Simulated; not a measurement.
# Zn2Ge (model cell, started as cuprite): phonons and vibrational spectra

How does Zn2Ge (model cell, started as cuprite) vibrate, and is this structure a minimum?

Calculated with an electronic-structure code; DFT r2SCAN, scalar-relativistic, plane waves, PAW.

Most raw output is cut from this account.

The structure was built from a prototype and need not be the compound's stable phase.

In doubt: the program warns that the response may not be converged on this k-mesh (step 4), which bears on the force constants and all frequencies.

## (1) The starting structure

Symmetry: Pn-3m, No. 224, cubic system. The conventional cell has a = 5.568 Å, b = 5.568 Å, c = 5.568 Å, α = 90.00°, β = 90.00°, γ = 90.00°. Nearest to Ge lie 4 Zn at 2.41 Å. Zn has 2 Ge at 2.41 Å nearest. Farther neighbours are not listed.

## (2) Bringing the structure to rest

The cell and atoms are relaxed, since residual forces and stress would shift the frequencies.

The input, input.yaml:

```yaml
crystal:
  lattice:
    - [5.56843, 0.0, 0.0]
    - [0.0, 5.56843, 0.0]
    - [0.0, 0.0, 5.56843]
  atoms:
    - { symbol: Ge, position: [0.0, 0.0, 0.0] }
    - { symbol: Ge, position: [0.5, 0.5, 0.5] }
    - { symbol: Zn, position: [0.25, 0.25, 0.25] }
    - { symbol: Zn, position: [0.75, 0.75, 0.25] }
    - { symbol: Zn, position: [0.75, 0.25, 0.75] }
    - { symbol: Zn, position: [0.25, 0.75, 0.75] }
kpoints:
  mp_grid: { grid: [4, 4, 4] }
hamiltonian:
  xc: r2scan
scf:
  occupations: { method: gaussian, width: 0.02 }
output:
  forces: true
  stress: true
  eigenvalues: true
  write_density: true
  write_potential: true
  elf: true
  volumetric_format: npy
relax:
  adjacent_minimum: "off"
  f_tol: 0.005
  max_steps: 80
  cell: { stress_tol: 0.05 }
```

Launch:

```
dft run input.yaml --threads 8 --pin off --max-ram 14336MiB --backend cpu --events-out ev --progress --plain --runs-dir out
```

Run time: 13 s. Hardware: 8 threads of Arm Neoverse V1, shared host; peak memory 1.1 GiB; 92 s of CPU time.

Relaxation path:

```
step  energy less that of the first step (eV)  largest force component (eV/Å)  pressure (GPa)  volume (Å³)
   1                                   0.0000                          0.0000           -2.75       172.66
   2                                  -0.1107                          0.0000           -0.99       163.57
   3                                  -0.1244                          0.0000            0.16       158.84
   4                                  -0.1246                          0.0000           -0.01       159.49
  5*                                  -0.1225                          0.0000           -0.02       159.49
```

Relaxation steps marked * repeat the geometry before them on a plane-wave basis chosen anew for their cell, so energy and pressure can jump there.

The run keeps the 48 symmetry operations that it works with, so distortions that break them were not tested.

```
conventional cell, symmetrised  before  after  change
                         a (Å)   5.568  5.423  -2.6 %
                         b (Å)   5.568  5.423  -2.6 %
                         c (Å)   5.568  5.423  -2.6 %
              volume (Å³/atom)   28.78  26.58  -7.6 %
```

The relaxed structure:

```xyz
6
Lattice="5.4231 0.0000 0.0000 0.0000 5.4231 0.0000 0.0000 0.0000 5.4231" Properties=species:S:1:pos:R:3 pbc="T T T"
Ge    0.0000    0.0000    0.0000
Ge    2.7115    2.7115    2.7115
Zn    1.3558    1.3558    1.3558
Zn    4.0673    4.0673    1.3558
Zn    4.0673    1.3558    4.0673
Zn    1.3558    4.0673    4.0673
```

This step gave:

| Property | Result |
| --- | --- |
| pressure | -0.02394 GPa |
| gap on the k-mesh | 0.9621 eV |
| volume per atom | 26.58 Å³ |
| direct gap on mesh | 1.037 eV |

Valence density in the ac plane at fractional y = 0.250, with atoms of Zn within 0.2 Å of it. It is the smooth field of the valence electrons, not physical close to the nuclei.

Ten steps, logarithmic in the rise over the least value, from '0' (0 e/Å³) to '9' (32 e/Å³), each cell a mean:
```
000000000001110
000000000123211
000000000268621
000000001379831
000000001246420
000000001112100
000000000000000
000111100000000
002332100000000
014884100000000
015995100000000
013553100000000
011211000000000
000000000000000
```
Columns run along a (5.4 Å), rows up along c (5.4 Å). Atoms in or near the plane, at fractional coordinates: Zn at (0.25, 0.25), Zn at (0.75, 0.75).

Electrostatic potential energy in the ac plane at fractional y = 0.250, with atoms of Zn within 0.2 Å of it. With pseudopotentials it is smooth inside the atoms' cores, unlike the true potential.

Values in eV, 14 rows by 15 columns, each cell a mean:
```
  7   7   8   8   8   8   8   8   7   5   3   1   3   5   6
  7   8   8   9   9   9   8   7   5  -3 -16 -22 -16  -3   5
  7   8   9   9   9   9   8   7   3 -16 -31 -36 -32 -16   3
  7   8   9   9   9   9   8   7   2 -19 -34 -36 -34 -19   1
  7   8   9   9   9   9   8   7   4  -9 -25 -31 -26 -11   4
  8   8   8   9   8   8   8   7   6   3  -5  -9  -5   2   6
  8   8   7   7   7   7   7   6   6   6   6   5   6   6   7
  7   6   4   2   2   4   6   6   7   7   8   8   8   8   8
  6   2 -10 -20 -20 -10   3   6   7   8   9   9   9   9   8
  5  -5 -25 -35 -35 -26  -5   6   8   9   9   9   9   9   8
  5  -7 -28 -36 -36 -29  -8   5   8   9   9   9   9   9   8
  6  -1 -19 -30 -30 -20  -1   6   8   9   9   9   9   8   8
  6   5  -1  -8  -8  -1   5   7   8   8   9   9   8   8   7
  6   6   6   5   5   6   7   8   8   7   7   7   7   7   7
```
Columns run along a (5.4 Å; values clipped at the 3rd and 97th percentile), rows up along c (5.4 Å). Atoms in or near the plane, at fractional coordinates: Zn at (0.25, 0.25), Zn at (0.75, 0.75).

ELF in the ac plane at fractional y = 0.250, with atoms of Zn within 0.2 Å of it. It is the smooth field of the valence electrons, not physical close to the nuclei.

Ten even steps from '_' (0.00) to '@' (0.60), each cell a mean:
```
@@%%##++--..____..::----++%%@@
%%##++::..____..::--::::::==##
##++::..____..----::______::==
==--..____..==++==::______::--
::..____..--**%%**--..__..----
..__..::==**##@@@@**==------::
__..::==**%%@@@@@@@@**==--::..
..::----==**@@@@@@%%**==::..__
::----::::--**%%%%**--::____..
----..____..--****--..____..::
++--..____..--====..______::++
##==::____::----::____..::==##
@@%%==------::..____..--++##%%
@@@@%%++==--..____..--++##@@@@
```
Columns run along a (5.4 Å), rows up along c (5.4 Å). Atoms in or near the plane, at fractional coordinates: Zn at (0.25, 0.25), Zn at (0.75, 0.75).

In this step the volume went from 28.78 to 26.58 Å³/atom.

## (3) Relaxing to small forces for the phonons

Phonons need a cell at rest on their own settings, so the relaxation is repeated with tight tolerances on forces and stress, using the mesh and the filling of the phonon run that follows.

input.yaml, the sections that differ from step 2:

```yaml
crystal:
  lattice:
    - [5.4230938254, 0.0, 0.0]
    - [0.0, 5.4230938254, 0.0]
    - [0.0, 0.0, 5.4230938254]
  atoms:
    - { symbol: Ge, position: [0.0, 0.0, 0.0] }
    - { symbol: Ge, position: [0.5, 0.5, 0.5] }
    - { symbol: Zn, position: [0.25, 0.25, 0.25] }
    - { symbol: Zn, position: [0.75, 0.75, 0.25] }
    - { symbol: Zn, position: [0.75, 0.25, 0.75] }
    - { symbol: Zn, position: [0.25, 0.75, 0.75] }
scf:
  occupations: { method: fixed }
relax:
  adjacent_minimum: "off"
  f_tol: 0.001
  max_steps: 60
  cell: { stress_tol: 0.01 }
# kpoints, hamiltonian, output: as in step 2
```

Run time: 6.5 s. Hardware: 8 threads; peak memory 1 GiB.

Little changed from the start: no atom moved by 0.005 Å and no cell edge by 0.1 %.

A gap read on the k-mesh alone can miss the band edges.

Numbers from this step:

| Property | Result |
| --- | --- |
| pressure | -0.008645 GPa |
| gap on the k-mesh | 0.9614 eV |
| volume per atom | 26.57 Å³ |
| direct gap on mesh | 1.036 eV |

ELF in the ac plane at fractional y = 0.250, with atoms of Zn within 0.2 Å of it. It is the smooth field of the valence electrons, not physical close to the nuclei.

Ten even steps from '0' (0.00) to '9' (0.60), each cell a mean:
```
987531001233589
975310012322348
752100133200035
531001353200023
310012575310023
100135798532232
001357899853321
013358999975310
123335898753100
332112587521001
431001355310013
531001333100135
853112331001257
985333210013578
998543100135799
```
Columns run along a (5.4 Å), rows up along c (5.4 Å). Atoms in or near the plane, at fractional coordinates: Zn at (0.25, 0.25), Zn at (0.75, 0.75).

Electrostatic potential energy in the ac plane at fractional y = 0.250, with atoms of Zn within 0.2 Å of it. With pseudopotentials it is smooth inside the atoms' cores, unlike the true potential.

Ten even steps from '0' (-36 eV) to '9' (9 eV), each cell a mean:
```
999999999988899
999999999743479
999999998410148
999999998300038
999999998510148
999999999753479
999999999988899
999999999999999
997667999999999
974114799999999
962001699999999
962001699999999
984224799999999
998667999999999
999999999999999
```
Columns run along a (5.4 Å; values clipped at the 3rd and 97th percentile), rows up along c (5.4 Å). Atoms in or near the plane, at fractional coordinates: Zn at (0.25, 0.25), Zn at (0.75, 0.75).

Valence density in the ac plane at fractional y = 0.250, with atoms of Zn within 0.2 Å of it. It is the smooth field of the valence electrons, not physical close to the nuclei.

Ten steps, logarithmic in the rise over the least value, from '_' (0 e/Å³) to '@' (33 e/Å³), each cell a mean:
```
______________________......__
__________________..::--::....
__________________::**%%**::..
________________..--##@@%%--..
________________..::**##**::__
________________....::--::..__
__________________......______
______________________________
____..........________________
__..--++++--..________________
__..++%%@@++..________________
__..++%%%%++..________________
__..--++++--..________________
__..........__________________
______________________________
```
Columns run along a (5.4 Å), rows up along c (5.4 Å). Atoms in or near the plane, at fractional coordinates: Zn at (0.25, 0.25), Zn at (0.75, 0.75).

The forces vanish by symmetry and the pressure is -0.009 GPa, within the tolerances set. The cell now holds 26.57 Å³/atom.

## (4) Phonons on a q mesh

The mesh has a single point along some directions, so zone-edge points there are not solved. Linear response on a 1×1×1 q mesh gives force constants as far as a supercell of that size would.

The input, input.yaml:

```yaml
crystal:
  lattice:
    - [5.4224244538, 0.0, 0.0]
    - [0.0, 5.4224244538, 0.0]
    - [0.0, 0.0, 5.4224244538]
  atoms:
    - { symbol: Ge, position: [0.0, 0.0, 0.0] }
    - { symbol: Ge, position: [0.5, 0.5, 0.5] }
    - { symbol: Zn, position: [0.25, 0.25, 0.25] }
    - { symbol: Zn, position: [0.75, 0.75, 0.25] }
    - { symbol: Zn, position: [0.75, 0.25, 0.75] }
    - { symbol: Zn, position: [0.25, 0.75, 0.75] }
kpoints:
  mp_grid: { grid: [4, 4, 4] }
hamiltonian:
  xc: r2scan
scf:
  occupations: { method: fixed }
output:
  eigenvalues: true
phonons:
  method: dfpt
  dielectric: true
  rigid_motions: translations
  qmesh: [1, 1, 1]
  temperatures: { t_max: 1000, t_step: 50 }
  qpath:
    path:
      - [[0.0, 0.0, 0.0], [0.0, 0.5, 0.0], [0.5, 0.5, 0.0], [0.0, 0.0, 0.0], [0.5, 0.5, 0.5], [0.0, 0.5, 0.0]]
      - [[0.5, 0.5, 0.5], [0.5, 0.5, 0.0]]
    npoints: 10
```

Run time: 93 s. Hardware: 8 threads; peak memory 3.1 GiB.

Numbers from this step:

```yaml
sum_rule_residual_before_enforcement: 4.46e-5 eV/Å²
miss_of_the_charge_sum_rule: 0.003673 e
estimated_error_of_the_dielectric_tensor: 0.05947
estimated_error_of_the_born_charges: 0.01806 e
point_group: m-3m
highest_optical_mode_at_the_zone_centre_no_lo_to_term: 313.8 cm⁻¹
lowest_optical_zone_centre_mode: 28.35 cm⁻¹
mean_high_frequency_dielectric_constant: 11.59
largest_born_charge_third_of_the_trace: -1.642 e
mean_static_dielectric_constant: 12.27
top_of_the_zone_centre_spectrum_with_the_field: 322.4 cm⁻¹
lowest_mode_on_the_q_mesh_acoustic_modes_at_gamma_apart: 28.35 cm⁻¹
highest_frequency_at_a_solved_wavevector_no_lo_to_term_at_gamma: 313.8 cm⁻¹
```

Optical modes at the zone centre, without and with the macroscopic field of the longitudinal modes; each column is sorted by frequency, so a row need not hold one and the same mode. Modes with and without the field, by row:

```
rank among optical modes  no field (cm⁻¹)  q along (1, 0, 0) (cm⁻¹)
                       1             28.4                      28.4
                       2             28.4                      28.4
                       3             28.4                      28.4
                       4             74.7                      74.7
                       5             74.7                      74.7
                       6             74.7                      74.8
                       7            111.4                     111.4
                       8            111.4                     111.4
                       9            189.1                     189.1
                      10            189.1                     189.1
                      11            189.1                     189.1
                      12            256.5                     256.5
                      13            313.8                     313.8
                      14            313.8                     313.8
                      15            313.8                     322.4
```

Born charge (rows field, columns displacement) (e), principal values of the symmetric part by kind of site:

```
atom  atoms with these values    low  middle   high   mean
 Ge1                        2  -1.64   -1.64  -1.64  -1.64
 Zn3                        4  -0.04   -0.04   2.55   0.82
```

In full for Ge1:

```
-1.64  0.00  0.00
 0.00 -1.64  0.00
 0.00  0.00 -1.64
```

High-frequency dielectric tensor:

```
11.59  0.00  0.00
 0.00 11.59  0.00
 0.00  0.00 11.59
```

Static dielectric tensor (ions relaxed, fixed cell):

```
12.27  0.00  0.00
 0.00 12.27  0.00
 0.00  0.00 12.27
```

Transverse modes. Infrared lines, with heights relative to the strongest:

```csv
position (cm⁻¹),label,relative intensity
28,T2u,0.0
75,T1u,0.3
111,Eu,0.0
189,T2g,0.0
256,A2u,0.0
314,T1u,100
```

Frequencies (cm⁻¹) solved at each irreducible wavevector; negative means imaginary. Frequencies by wavevector, by row:

```
q in reciprocal lattice units  star  mode 1  mode 2  mode 3  mode 4  mode 16  mode 17  mode 18
                        0 0 0     1       0       0       0    28.4    313.8    313.8    313.8
```

Symmetry leaves 1 wavevectors to solve. The lowest mode among them, the acoustic zeros apart, lies at Γ and is real, 28.4 cm⁻¹.

The log warns of the k mesh: “the force constants stand on the 4×4×4 k-mesh, whose period is 8.77 times the interband length at k = (0.0000, 0.0000, 0.0000), direct gap 1.036 eV, under 14: take them and everything formed from them as unconverged”.

## (5) What came out

```
space group after relaxation (within 0.01 Å)            : Pn-3m
volume per atom                                         : 26.6 Å³
gap on the k-mesh                                       : 0.961 eV
highest optical mode at the zone centre (no LO-TO term) : 314 cm⁻¹
top of the zone-centre spectrum with the field          : 322 cm⁻¹
lowest optical zone-centre mode                         : 28.4 cm⁻¹
mean high-frequency dielectric constant                 : 11.6
mean static dielectric constant                         : 12.3
largest Born charge (third of the trace)                : -1.64 e
lowest mode on the q mesh (acoustic modes at Γ apart)   : 28.4 cm⁻¹
imaginary modes on the 1×1×1 q mesh                     : none
```

What this shows: The structure is a minimum as far as tested: no mode is imaginary at the 1 irreducible wavevectors of the 1×1×1 mesh, and the softest away from the acoustic zeros lies at 28 cm⁻¹. Without the field, the optical modes at Γ span 28 to 314 cm⁻¹. With the macroscopic field of the longitudinal modes the top of the zone-centre spectrum lies at 322 cm⁻¹, against 314 cm⁻¹ without it. Lattice motion raises the mean dielectric constant from 11.59 to 12.27. The strongest infrared line is at 314 cm⁻¹. With the field response the log warns that the k mesh is coarse for the force constants too, so the frequencies may not be converged. The q mesh is too sparse to interpolate, so only the solved wavevectors are given. The program warns that the interpolation holds no quadrupole term, so branches close to Γ can be off in this crystal. The starting cell was built on a prototype and not taken from a measurement, so the phase need not exist. These are harmonic frequencies at zero temperature: anharmonic shifts, linewidths and thermal expansion are left out.

[Logs are printed without paths, hosts, clocks, repeated set-up lines and the standing remarks that a program may print on its own settings, such as how far it seeks lower states.]

[Hosts, paths, dates, database ids (printed as entryN), source tags and the programs' standing remarks are cut or masked in the printed files.]
